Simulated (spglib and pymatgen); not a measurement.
Space group R-3m, hexagonal axes (No. 166); a = 3.8931 Å, b = 3.8931 Å, c = 21.1165 Å, α = 90.00°, β = 90.00°, γ = 120.00°

```tsv
atom	site	symmetry	x	y	z
Sr	6c	3m	0.0000	0.0000	0.2304
N	3b	-3m	0.0000	0.0000	0.5000
Cl	3a	-3m	0.0000	0.0000	0.0000
```

Question: List the strongest reflections for Co Kα radiation (λ = 1.79026 Å).

Answer: Simulated powder pattern, Co Kα, λ = 1.79026 Å (kinematic, ideal powder, no thermal factors, no anomalous dispersion; the 30 strongest lines at most, above 1 %, up to 2θ = 90°):

| 2θ (°) | I/Imax (%) | hkl |
|---|---|---|
| 14.61 | 12 | (0003) |
| 29.47 | 8.4 | (0006) |
| 31.19 | 7.1 | (1 0 -1 1) |
| 32.37 | 47 | (0 1 -1 2) |
| 36.72 | 100 | (1 0 -1 4) |
| 39.72 | 29 | (0 1 -1 5) |
| 44.85 | 15 | (0009) |
| 46.93 | 15 | (1 0 -1 7) |
| 51.02 | 19 | (0 1 -1 8) |
| 54.76 | 37 | (1 1 -2 0) |
| 56.99 | 2.4 | (1 1 -2 3) |
| 63.40 | 7.4 | (1 1 -2 6) |
| 64.90 | 10 | (0 1 -1 11) |
| 65.06 | 7.4 | (2 0 -2 2) |
| 67.75 | 16 | (0 2 -2 4) |
| 69.74 | 5.7 | (2 0 -2 5) |
| 73.38 | 21 | (1 1 -2 9) |
| 74.93 | 3.8 | (0 2 -2 7) |
| 75.42 | 12 | (1 0 -1 13) |
| 78.11 | 5.4 | (2 0 -2 8) |
| 78.97 | 1.9 | (0 0 0 15) |
| 81.10 | 1.2 | (0 1 -1 14) |
| 86.59 | 1.5 | (1 1 -2 12) |
| 89.93 | 4.6 | (2 0 -2 11) |

The structure is the DFT-relaxed one (GGA, GGA+U or r2SCAN) of Materials Project entry mp-23033. By spglib and pymatgen, symprec 0.01 Å.
